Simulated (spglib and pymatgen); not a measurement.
CsGdS$_{2}$ in R-3m

Space group R-3m, hexagonal axes (No. 166); a = 4.1350 Å, b = 4.1350 Å, c = 24.2116 Å, α = 90.00°, β = 90.00°, γ = 120.00°

```json
[
 {"atom": "Cs", "site": "3a", "symmetry": "-3m", "x": "0.0000", "y": "0.0000", "z": "0.0000"},
 {"atom": "Gd", "site": "3b", "symmetry": "-3m", "x": "0.0000", "y": "0.0000", "z": "0.5000"},
 {"atom": "S", "site": "6c", "symmetry": "3m", "x": "0.0000", "y": "0.0000", "z": "0.2276"}
]
```

Problem. How many optical modes are there at Γ, of which symmetry, and which show in IR and Raman spectra?

Solution. Point group -3m, 4 atoms in the primitive cell, 12 modes. Γ = A1g + Eg + 3A2u + 3Eu. Acoustic: A2u + Eu. IR active: 2A2u + 2Eu. Raman active: A1g + Eg. Silent: none. (Labels as in phonopy's character tables, standard setting.)

Structure: Materials Project mp-9084, relaxed with DFT. By spglib and pymatgen, symprec 0.01 Å.
